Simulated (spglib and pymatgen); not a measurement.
```cif
data_I6Tm2
_chemical_formula_sum 'Tm2 I6'
_space_group_name_H-M_alt 'P63/mmc'
_space_group_IT_number 194
_space_group_name_Hall '-P 6c 2c'
_cell_length_a 10.98061
_cell_length_b 10.98061
_cell_length_c 3.93970
_cell_angle_alpha 90.000
_cell_angle_beta 90.000
_cell_angle_gamma 120.000
loop_
_atom_site_label
_atom_site_type_symbol
_atom_site_symmetry_multiplicity
_atom_site_Wyckoff_symbol
_atom_site_fract_x
_atom_site_fract_y
_atom_site_fract_z
_atom_site_occupancy
Tm1 Tm 2 d 0.66667 0.33333 0.25000 1
I1 I 6 h 0.21322 0.42645 0.25000 1
```

Question: Which lines does a powder of this crystal give with Cu Kα radiation (λ = 1.54184 Å)?

Answer: Simulated powder pattern, Cu Kα, λ = 1.54184 Å (kinematic, ideal powder, no thermal factors, no anomalous dispersion; the 30 strongest lines at most, above 1 %, up to 2θ = 90°):

```tsv
2θ (°)	d (Å)	I/Imax (%)	hkl
9.30	9.509	100	(1 0 -1 0)
16.14	5.490	27	(1 1 -2 0)
18.66	4.755	62	(2 0 -2 0)
24.77	3.594	21	(2 1 -3 0)
29.44	3.034	96	(2 0 -2 1)
32.62	2.745	18	(2 2 -4 0)
33.76	2.655	33	(2 1 -3 1)
33.99	2.637	22	(3 1 -4 0)
36.38	2.470	42	(3 0 -3 1)
41.19	2.192	37	(3 1 -4 1)
41.39	2.182	14	(3 2 -5 0)
43.62	2.075	8.2	(4 1 -5 0)
44.51	2.035	13	(4 0 -4 1)
46.08	1.970	11	(0002)
49.83	1.830	23	(3 3 -6 0)
50.13	1.820	9.3	(2 0 -2 2)
53.66	1.708	5.9	(5 1 -6 0)
57.59	1.600	7.1	(2 2 -4 2)
58.48	1.578	9.2	(3 1 -4 2)
58.94	1.567	25	(5 1 -6 1)
63.24	1.470	7.0	(6 0 -6 1)
63.64	1.462	7.7	(3 2 -5 2)
69.01	1.361	5.4	(6 1 -7 1)
69.15	1.358	5.5	(5 3 -8 0)+(7 0 -7 0)
70.20	1.341	16	(3 3 -6 2)
73.78	1.284	21	(5 3 -8 1)+(7 0 -7 1)
75.04	1.266	6.6	(2 0 -2 3)
81.96	1.176	5.1	(3 1 -4 3)
84.53	1.146	5.1	(6 3 -9 1)
87.16	1.118	6.1	(5 3 -8 2)+(7 0 -7 2)
```

The structure is the DFT-relaxed one (GGA, GGA+U or r2SCAN) of Materials Project entry mp-865353. By spglib and pymatgen, symprec 0.01 Å.
